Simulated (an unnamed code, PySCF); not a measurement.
Caution: the highest occupied level lies above zero, so the state may not be bound. This triplet lies 0.25 eV above the relaxed singlet at the level frozen-core CCSD(T)/aug-cc-pVTZ // B3LYP-D3(BJ)/def2-TZVPD (unnamed code); other levels give the other order.

B3LYP has the VWN-RPA correlation part, as in Gaussian. 

```xyz
6

B      1.0974    -0.3166    -0.2420
C     -0.4642    -0.0424    -0.0393
H      2.0326     0.2716     0.2408
H     -0.7818     0.9676    -0.3627
H     -0.7972    -0.1372     1.0123
H     -1.0867    -0.7430    -0.6091
```

Charge -1, multiplicity 3.

Task: Give the Mulliken and meta-Löwdin atomic charges from B3LYP-D3(BJ)/def2-TZVPD run with PySCF.

Result: 
```tsv
atom	Mulliken (e)	meta-Löwdin (e)
B1	-0.86	-0.71
C2	-0.55	-0.44
H3	-0.10	-0.06
H4	0.16	0.06
H5	0.16	0.06
H6	0.19	0.08
```
